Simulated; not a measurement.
# Stack of 1T-TiSeTe under TiSi2As4, unshifted in a perpendicular field

Aim: how the stack of 1T-TiSeTe under TiSi2As4, unshifted screens a field along its normal, and what the field does to its bands. A positive field points along +c.

Calculated with an electronic-structure code; plane-wave DFT, PBE-D3(BJ), built-in PAW.

### 1. The starting structure

The cell holds 10 atoms: 1 Te, 2 Ti, 1 Se, 4 As and 2 Si. Cell: a = 3.638 Å, b = 3.637 Å, c = 62.379 Å, α = 90.0°, β = 90.0°, γ = 120.0°. Regions: layer 1: 1T-TiSeTe, 3 atoms (1 Te, 1 Ti and 1 Se); layer 2: TiSi2As4, 7 atoms (4 As, 2 Si and 1 Ti). Vacuum lies along c.

### 2. Relaxing the slab

The starting cell is a guess, so the in-plane lattice and the atoms are relaxed first, with the slab cut off from its images along the normal.

input.yaml

```yaml
crystal:
  lattice:
    - [3.6375, 0.0, 0.0]
    - [-1.81875, 3.1501674063, 0.0]
    - [0.0, 0.0, 62.3790931955]
  atoms:
    - { symbol: Te, position: [0.6666666667, 0.3333333333, 0.3743241334] }
    - { symbol: Ti, position: [0.0, 0.0, 0.4048964336] }
    - { symbol: Se, position: [0.3333333333, 0.6666666667, 0.4309778853] }
    - { symbol: As, position: [0.0, 0.0, 0.4798724723] }
    - { symbol: Si, position: [0.3333333333, 0.6666666667, 0.4920876407] }
    - { symbol: As, position: [0.3333333333, 0.6666666667, 0.5278367977] }
    - { symbol: Ti, position: [0.0, 0.0, 0.5527741694] }
    - { symbol: As, position: [0.3333333333, 0.6666666667, 0.5777115412] }
    - { symbol: Si, position: [0.3333333333, 0.6666666667, 0.6134606982] }
    - { symbol: As, position: [0.0, 0.0, 0.6256758666] }
  periodic: [true, true, false]
kpoints:
  mp_grid: { grid: [12, 12, 1] }
hamiltonian:
  xc: pbe
  dispersion: d3bj
scf:
  occupations: { method: fermi_dirac, width: 0.05 }
  convergence: { dr2_threshold: 1.0e-09 }
relax:
  f_tol: 0.004
  max_steps: 90
  cell: {}
output:
  write_potential: true
  write_density: true
  volumetric_format: npy
```

Launch:

```sh
$ dft run input.yaml --threads 4 --pin off --max-ram 6144MiB --backend cpu --events-out ev --progress --plain --runs-dir out
```

Numbers of over 12 decimals in the logs are rounded to 6 here.

The log of the run:

```text
Warning: relax.cell: scf.convergence.dr2_threshold = 1e-9 eV is looser than the 1.51649377972e-10 eV advised for a relaxation that steers and ends on the stress (1e-10 eV for each atom of the cell: 10, times the square of relax.cell.stress_2d_tol = 0.05 N/m over 25.7 Å (the atoms' height at the walk's start and 5 Å past either face), 1.947e-2 GPa, over a crystal's default 0.05). What an SCF threshold leaves in a stress goes as its square root, and in the free energy as the threshold itself, and one threshold admits the most on a small cell: [figures from the program's tests cut] Set scf.convergence.dr2_threshold to 1.51649377972e-10 eV or tighter. [rest of the remark cut]
Engine: dft, aarch64-unknown-linux-gnu
Pseudopotentials: kind: paw
Pseudopotential: Te, paw, valence charge 16, recommended cutoff 420 eV (normal), Te.paw
Pseudopotential: Ti, paw, valence charge 12, recommended cutoff 420 eV (normal), Ti.paw
Pseudopotential: Se, paw, valence charge 16, recommended cutoff 420 eV (normal), Se.paw
Pseudopotential: As, paw, valence charge 15, recommended cutoff 420 eV (normal), As.paw
Pseudopotential: Si, paw, valence charge 4, recommended cutoff 420 eV (normal), Si.paw
Functional definition: PBE
  parameter kappa = 0.804
  parameter beta = 0.066725
  exchange = pbe_x(kappa = kappa, mu = beta*pi^2/3)
  correlation = pbe_c(beta = beta)
Crystal: 10 atoms, lattice volume = 714.785 Å³
Basis set: ecut = 420 eV, 13769 PW (Γ), exchange–correlation on 50×50×864 points (8 copies of the dense FFT grid, shifted against one another)
Bands: 75, of which v1, the nominal top of the filled ones, is band 62 counted from 1 (61 counted from 0)
Symmetry: 6 space group operations
Space group: P3m1 (ITA 156), of the structure as read, at distance tolerance 8.9e-5 Å
k-points: 19 of 144 (time reversal used)
Non-local potential: Te, projectors of the file, l = 0: 2, l = 1: 2, l = 2: 2, l = 3: 2
Non-local potential: Ti, projectors of the file, l = 0: 3, l = 1: 2, l = 2: 3, l = 3: 1
Non-local potential: Se, projectors of the file, l = 0: 2, l = 1: 2, l = 2: 3, l = 3: 1
Non-local potential: As, projectors of the file, l = 0: 2, l = 1: 2, l = 2: 3, l = 3: 1
Non-local potential: Si, projectors of the file, l = 0: 2, l = 1: 2, l = 2: 2
PAW form: soft (Blöchl's): semilocal exchange-correlation on the pseudo side does not see the compensation charge
PAW one-centre angular grid: Te, 590 points (default); XC on 64 Gauss nodes
PAW one-centre angular grid: Ti, 590 points (default); XC on 64 Gauss nodes
PAW one-centre angular grid: Se, 590 points (default); XC on 64 Gauss nodes
PAW one-centre angular grid: As, 590 points (default); XC on 64 Gauss nodes
PAW one-centre angular grid: Si, 110 points (default); XC on 64 Gauss nodes
Initial density: superposition of atomic densities (neutral atoms: chi_scale 0, normalization atom), corrected by the library's trained network
Initial wavefunctions: pseudopotential atomic-orbital guess
Functional: x = pbe(κ = 0.804, μ = 0.219515), c = pbe(β = 0.066725)
SCF iter   1: F=—  HF=-38151.041331 eV  |F-HF|=—  |Δ(HF+E_count)|=         —  Δρ=3.61e-3  dr2=1.17e0  ethr=1.77e-3  ⟨swp⟩=11.6  Hψ=7494  notcnv=0  defer=15
preconditioner: auto → LDOS  [metal: Δε(μ)=0.042 eV  Ē_g=7.257 eV  σ=0.050 eV  W_gap=0.20  n_scr=94 (ndim 8)  ℏωp=9.6 eV  f_vac=0.688  D(μ)=2.36/eV (n_scr^D=14)  β→1.0]
SCF iter   2: F=—  HF=-38151.164248 eV  |F-HF|=—  |Δ(HF+E_count)|=   1.23e-1  Δρ=4.91e-3  dr2=3.59e0  ethr=9.41e-4  ⟨swp⟩=4.1  Hψ=2527  notcnv=0  defer=47  recentre
SCF iter   3: F=—  HF=-38150.988803 eV  |F-HF|=—  |Δ(HF+E_count)|=   1.75e-1  Δρ=1.50e-3  dr2=2.76e-1  ethr=9.41e-4  ⟨swp⟩=3.8  Hψ=2512  notcnv=0  defer=39
SCF iter   4: F=—  HF=-38150.977228 eV  |F-HF|=—  |Δ(HF+E_count)|=   1.16e-2  Δρ=7.51e-4  dr2=9.53e-3  ethr=2.23e-4  ⟨swp⟩=3.1  Hψ=2229  notcnv=0  defer=35
SCF iter   5: F=—  HF=-38150.975931 eV  |F-HF|=—  |Δ(HF+E_count)|=   1.30e-3  Δρ=1.63e-4  dr2=2.94e-4  ethr=7.68e-6  ⟨swp⟩=3.0  Hψ=2169  notcnv=0  defer=34
SCF iter   6: F=—  HF=-38150.975927 eV  |F-HF|=—  |Δ(HF+E_count)|=   4.36e-6  Δρ=6.50e-5  dr2=1.53e-4  ethr=2.37e-7  ⟨swp⟩=3.1  Hψ=2818  notcnv=0  defer=34
SCF iter   7: F=—  HF=-38150.975924 eV  |F-HF|=—  |Δ(HF+E_count)|=   3.15e-6  Δρ=1.99e-5  dr2=1.13e-5  ethr=1.23e-7  ⟨swp⟩=2.9  Hψ=2517  notcnv=0  defer=34
SCF iter   8: F=—  HF=-38150.975943 eV  |F-HF|=—  |Δ(HF+E_count)|=   1.90e-5  Δρ=9.28e-6  dr2=1.89e-6  ethr=9.07e-9  ⟨swp⟩=3.0  Hψ=2224  notcnv=0  defer=34
SCF iter   9: F=—  HF=-38150.976099 eV  |F-HF|=—  |Δ(HF+E_count)|=   1.57e-4  Δρ=3.50e-6  dr2=2.40e-7  ethr=1.53e-9  ⟨swp⟩=3.0  Hψ=2528  notcnv=0  defer=34
SCF iter  10: F=—  HF=-38150.976099 eV  |F-HF|=—  |Δ(HF+E_count)|=   8.67e-8  Δρ=2.12e-6  dr2=6.19e-8  ethr=1.94e-10  ⟨swp⟩=3.1  Hψ=2505  notcnv=0  defer=34
SCF iter  11: F=—  HF=-38150.976099 eV  |F-HF|=—  |Δ(HF+E_count)|=   2.12e-8  Δρ=6.37e-7  dr2=3.95e-9  ethr=4.99e-11  ⟨swp⟩=3.0  Hψ=2056  notcnv=0  defer=34
SCF iter  12: F=-38150.976099 eV  HF=-38150.976099 eV  |F-HF|=8.69e-9  |Δ(HF+E_count)|=   1.38e-8  Δρ=2.37e-7  dr2=5.67e-10  ethr=1.00e-12  ⟨swp⟩=11.8  Hψ=10052  notcnv=0
SCF 1 converged in 12 iterations: F = -38150.976099 eV  dr2 = 5.67e-10
  greatest PAW one-centre occupation: 1.000 electrons in one spin orbital (limit 2), on the Se atom at site 2 (counted from 0), in its partial waves of l = 2
relax step   1: F+E_penalty+E_count = -38150.97609948 eV  Δ(F+E_penalty+E_count) = +0.000e0 eV  max|allowed force component| = 3.171e0 eV/Å  Δτ_max = 0.0000 Å  P = +4.460 N/m  Ω = 714.785 Å³  fix = [c, alpha, beta]  reactions: c +0.000 N/m  (12 SCF iters, accepted)
Crystal: 10 atoms, lattice volume = 710.220 Å³
Basis set: ecut = 420 eV, 13709 PW (Γ), exchange–correlation on 50×50×864 points (8 copies of the dense FFT grid, shifted against one another)
Initial density: handed on by an earlier stage of this run
Initial wavefunctions: those handed on with the density
iter 1 solved again at ethr=8.30e-4 eV; its pass at ethr=3.10e-3 eV (dr2=1.03e0 eV) is discarded
SCF iter   1: F=—  HF=-38152.448707 eV  |F-HF|=—  |Δ(HF+E_count)|=         —  Δρ=6.83e-3  dr2=1.03e0  ethr=8.30e-4  ⟨swp⟩=2.9  Hψ=7558  notcnv=0
preconditioner: auto → LDOS  [metal: Δε(μ)=0.044 eV  Ē_g=7.304 eV  σ=0.050 eV  W_gap=0.21  n_scr=82 (ndim 8)  ℏωp=9.7 eV  f_vac=0.686  D(μ)=2.28/eV (n_scr^D=14)  β→1.0]
SCF iter   2: F=—  HF=-38152.474861 eV  |F-HF|=—  |Δ(HF+E_count)|=   2.62e-2  Δρ=6.39e-3  dr2=8.81e-1  ethr=8.30e-4  ⟨swp⟩=5.6  Hψ=3069  notcnv=0  defer=7
[...]
relax step   4: F+E_penalty+E_count = -38152.51131479 eV  Δ(F+E_penalty+E_count) = -1.967e-2 eV  max|allowed force component| = 1.307e-1 eV/Å  Δτ_max = 0.1947 Å  P = -0.000 N/m  Ω = 711.945 Å³  energy of the carried Pulay correction = +1.105e-4 eV  fix = [c, alpha, beta]  reactions: c -0.000 N/m  (11 SCF iters, accepted)
[...]
relax step   5: F+E_penalty+E_count = -38152.51403484 eV  Δ(F+E_penalty+E_count) = -2.720e-3 eV  max|allowed force component| = 4.167e-2 eV/Å  Δτ_max = 0.0368 Å  P = -0.046 N/m  Ω = 711.969 Å³  energy of the carried Pulay correction = +1.095e-4 eV  fix = [c, alpha, beta]  reactions: c -0.000 N/m  (10 SCF iters, accepted)
[...]
relax step   6: F+E_penalty+E_count = -38152.51421237 eV  Δ(F+E_penalty+E_count) = -1.775e-4 eV  max|allowed force component| = 1.401e-2 eV/Å  Δτ_max = 0.0063 Å  P = +0.030 N/m  Ω = 711.685 Å³  energy of the carried Pulay correction = +1.206e-4 eV  fix = [c, alpha, beta]  reactions: c +0.000 N/m  (9 SCF iters, accepted)
[...]
relax step   7: F+E_penalty+E_count = -38152.51423059 eV  Δ(F+E_penalty+E_count) = -1.822e-5 eV  max|allowed force component| = 1.850e-3 eV/Å  Δτ_max = 0.0032 Å  P = +0.003 N/m  Ω = 711.860 Å³  energy of the carried Pulay correction = +1.138e-4 eV  fix = [c, alpha, beta]  reactions: c +0.000 N/m  (8 SCF iters, accepted)
Initial wavefunctions: pseudopotential atomic-orbital guess (no wavefunctions were taken with the density)
iter 1 solved again at ethr=2.78e-6 eV; its pass at ethr=3.10e-3 eV (dr2=3.45e-3 eV) is discarded
SCF iter   1: F=—  HF=-38152.513954 eV  |F-HF|=—  |Δ(HF+E_count)|=         —  Δρ=4.76e-6  dr2=1.72e-7  ethr=2.78e-6  ⟨swp⟩=5.1  Hψ=11640  notcnv=0
eigensolver tolerance schedule: the retry pair's looser diagonalisation over-reported the residual by 20079.66 of it (diagonalisation noise at an unbounded share of the residual, at the tolerance the schedule requests for it); recorded, not acted on — ethr = c·dr2/N_el stays at c = 1.0e-1
preconditioner: auto → LDOS  [metal: Δε(μ)=0.050 eV  Ē_g=7.216 eV  σ=0.050 eV  W_gap=0.23  n_scr=94 (ndim 8)  ℏωp=9.6 eV  f_vac=0.680  D(μ)=2.40/eV (n_scr^D=14)  β→1.0]
SCF iter   2: F=—  HF=-38152.514118 eV  |F-HF|=—  |Δ(HF+E_count)|=   1.64e-4  Δρ=6.77e-6  dr2=6.21e-7  ethr=1.39e-10  ⟨swp⟩=6.1  Hψ=5284  notcnv=0
SCF iter   3: F=—  HF=-38152.514118 eV  |F-HF|=—  |Δ(HF+E_count)|=   1.18e-7  Δρ=2.74e-6  dr2=9.51e-8  ethr=1.39e-10  ⟨swp⟩=2.8  Hψ=2751  notcnv=0
SCF iter   4: F=—  HF=-38152.514118 eV  |F-HF|=—  |Δ(HF+E_count)|=   9.96e-9  Δρ=1.92e-6  dr2=3.78e-8  ethr=7.67e-11  ⟨swp⟩=3.0  Hψ=2228  notcnv=0
SCF iter   5: F=—  HF=-38152.514118 eV  |F-HF|=—  |Δ(HF+E_count)|=   7.41e-9  Δρ=8.39e-7  dr2=7.54e-9  ethr=3.05e-11  ⟨swp⟩=3.0  Hψ=2168  notcnv=0
SCF iter   6: F=—  HF=-38152.514118 eV  |F-HF|=—  |Δ(HF+E_count)|=   1.07e-9  Δρ=3.49e-7  dr2=1.99e-9  ethr=6.08e-12  ⟨swp⟩=3.1  Hψ=2393  notcnv=0
SCF iter   7: F=-38152.514118 eV  HF=-38152.514118 eV  |F-HF|=8.15e-10  |Δ(HF+E_count)|=  1.89e-10  Δρ=1.45e-7  dr2=4.41e-10  ethr=1.00e-12  ⟨swp⟩=15.3  Hψ=10752  notcnv=0
SCF 8 converged in 7 iterations: F = -38152.514118 eV  dr2 = 4.41e-10
relax step   8: F+E_penalty+E_count = -38152.51411815 eV  Δ(F+E_penalty+E_count) = +1.124e-4 eV  max|allowed force component| = 1.859e-3 eV/Å  Δτ_max = 0.0000 Å  P = +0.002 N/m  Ω = 711.860 Å³  fix = [c, alpha, beta]  reactions: c +0.000 N/m  stress off target by 1.67e-3 N/m on what of the cell is left free  SCF on the basis re-selected at this cell (its energy is not comparable with the rows above)  (7 SCF iters)
basis re-selected at this cell: Δ(F+E_penalty+E_count) = +1.124e-4 eV, ΔP = -0.001 N/m vs the last step (what re-selecting the basis moved, of the pressure what is left beyond the Pulay correction that the steps carried, after the strain that the cell walked since its last selection, with what the two solves' SCF thresholds leave and, on support functions, any second-order correction that the steps lacked; it is no m [...]
WARN: The output density's exchange-correlation potential varies sharply where the density is thin. Do not read a vacuum level from v_tot or v_xc, or from such a field of the output density. On a cell that repeats whose density bears no net charge and no dipole along the vacuum's axis use v_es (v_loc + v_h of the components); under efield.dipole_correction with no amplitude use v_es + v_field, which holds any externa [...]
SCF converged after 7 iterations
Free energy (F): -38152.514118 eV
Harris-Foulkes:  -38152.514118 eV  (|F-HF|=8.15e-10)
Internal energy: -38152.493919 eV  (E = F + TS)
E sigma→0 (E₀):  -38152.504018 eV
Entropy (-TS):   -0.020200 eV (-2.020 meV/atom)
Fermi energy:    -4.928537 eV
--- Per-component energies (eV) ---
  E_band       = -3721.216199
  E_kinetic    = 1340.748466
  E_local      = -1155346.722533  (includes V_loc(G=0)·N_el)
  E_nonlocal   = -3521.604307
  E_hartree    = 577122.234692
  E_xc         = -853.470008
  E_vxc        = -860.372297  (∫ρ·V_xc dr)
  E_paw        = -17034.080620  (= ΣΔE_a)
  E_vpaw       = 422.273757  (= ΣTr[D̂ρ^β])
  E_aug_tail   = -0.000477  (compensation charges beyond the density's cutoff)
  E_ewald      = 560144.160449
  E_disp       = -3.759580  (pairwise vdW)
  E_smearing   = -0.020200  (= −TS)
  E_closure    = 0.000000  (closes the sum)
  Σ components = -38152.514118   (vs F -38152.514118, Δ=0.00e0)
--- Forces (eV/Å), atoms counted from 1 ---
  atom   1  Te     0.00000000     0.00000000    -0.00185885
  atom   2  Ti     0.00000000    -0.00000000     0.00093882
  atom   3  Se     0.00000000    -0.00000000     0.00141661
  atom   4  As     0.00000000    -0.00000000     0.00005687
  atom   5  Si     0.00000000     0.00000000     0.00016527
  atom   6  As    -0.00000000    -0.00000000    -0.00036099
  atom   7  Ti    -0.00000000    -0.00000000    -0.00021683
  atom   8  As     0.00000000    -0.00000000    -0.00002539
  atom   9  Si     0.00000000     0.00000000    -0.00032840
  atom  10  As     0.00000000    -0.00000000     0.00021328
  max |Σ_I F_I| component: 3.93e-7 eV/Å
--- 2D stress c σ (N/m, compression-positive) ---
        0.001672       0.000000       0.000000
        0.000000       0.001672       0.000000
        0.000000       0.000000       0.000000
  P = ½ c Tr σ = 0.0017 N/m
--- Band table (eV; the first three rows and the last of 19) ---
  k-point 0: bands = [... 58 lower, -4.8442, -4.8442, -4.5411, -4.5411, -4.3100, -3.9550, -3.9550, -3.8597, ... 9 higher]
  k-point 1: bands = [... 58 lower, -5.0467, -5.0033, -4.9528, -4.7965, -4.3390, -4.1768, -3.7502, -3.5778, ... 9 higher]
  k-point 2: bands = [... 58 lower, -5.7300, -5.4708, -5.2201, -5.1711, -4.4626, -4.3010, -3.5593, -3.5400, ... 9 higher]
  k-point 18: bands = [... 58 lower, -7.2069, -7.0314, -6.3293, -5.6734, -4.0321, -3.8927, -3.7616, -3.7540, ... 9 higher]
  the weakly bound empty levels are not read free of the cell's end (no_gap_told)
--- Relaxed structure (7 steps of the walk, 7 accepted, 1 SCFs on fresh bases) ---
  F+E_penalty+E_count = -38152.51411815 eV   max|allowed force component| = 1.859e-3 eV/Å   (the final SCF, on the basis selected at the relaxed cell)
  cell:  # Å, volume = 711.8601 Å³
    - [3.630049, -2.757397900224977e-19, 0]
    - [-1.815025, 3.143715, 0]
    - [0, 0, 62.3790931955]
  atoms:
    - { symbol: Te, position: [0.666667, 0.333333, 0.373505] }
    - { symbol: Ti, position: [-8.538077212748338e-18, -2.960594732290671e-17, 0.403106] }
    - { symbol: Se, position: [0.333333, 0.666667, 0.425856] }
    - { symbol: As, position: [-1.0636856312878554e-17, -2.960594732290668e-17, 0.474774] }
    - { symbol: Si, position: [0.333333, 0.666667, 0.492513] }
    - { symbol: As, position: [0.333333, 0.666667, 0.529982] }
    - { symbol: Ti, position: [-6.718271354292496e-18, -2.960594732290668e-17, 0.553851] }
    - { symbol: As, position: [0.333333, 0.666667, 0.577775] }
    - { symbol: Si, position: [0.333333, 0.666667, 0.615253] }
    - { symbol: As, position: [-2.751567439833577e-18, -2.960594732290668e-17, 0.633003] }
```

Wall time 5.2 min (4 threads of Arm Neoverse V1, shared host); peak memory 1.9 GiB; 20 min of CPU time.

Step by step:

| step | energy less that of the first step (eV) | largest force component (eV/Å) | volume (Å³) |
| --- | --- | --- | --- |
| 1 | 0.0000 | 3.1706 | 714.79 |
| 2 | -1.3698 | 1.0073 | 710.22 |
| 3 | -1.5155 | 0.2284 | 706.03 |
| 4 | -1.5352 | 0.1307 | 711.95 |
| 5 | -1.5379 | 0.0417 | 711.97 |
| 6 | -1.5381 | 0.0140 | 711.68 |
| 7 | -1.5381 | 0.0019 | 711.86 |
| 8* | -1.5380 | 0.0019 | 711.86 |

Relaxation steps marked * repeat the geometry before them on a plane-wave basis chosen anew for their cell, so energy and pressure can jump there.

The run keeps the 6 symmetry operations that it works with, so distortions that break them were not tested.

| cell as run | before | after | change |
| --- | --- | --- | --- |
| a (Å) | 3.638 | 3.630 | -0.2 % |
| b (Å) | 3.637 | 3.630 | -0.2 % |

The atoms that moved most (Å, along periodic axes as changes of fractional coordinates times the final cell, across vacuum about the mean position):

| atom | dx | dy | dz | length |
| --- | --- | --- | --- | --- |
| As10 | 0.000 | 0.000 | 0.457 | 0.457 |
| Se3 | 0.000 | 0.000 | -0.320 | 0.320 |
| As4 | 0.000 | 0.000 | -0.318 | 0.318 |
| As6 | 0.000 | 0.000 | 0.134 | 0.134 |
| Si9 | 0.000 | 0.000 | 0.112 | 0.112 |
| Ti2 | 0.000 | 0.000 | -0.112 | 0.112 |
| Ti7 | 0.000 | 0.000 | 0.067 | 0.067 |
| Te1 | 0.000 | 0.000 | -0.051 | 0.051 |

This step gave:

```
energy at zero smearing : -38152.5040 eV
```

The lattice constant a goes from 3.638 to 3.630 Å.

(Part 1 of 3 ends here.)

[Logs are printed without paths, hosts, clocks, repeated set-up lines and the standing remarks that a program may print on its own settings, such as how far it seeks lower states.]

[Hosts, paths, dates, database ids (printed as entryN), source tags and the programs' standing remarks are cut or masked in the printed files.]

[Maps of the electrostatic potential energy from the program leave out the sawtooth potential of an applied field or a dipole correction, so their vacuum need not be flat; planar profiles and work functions include it.]
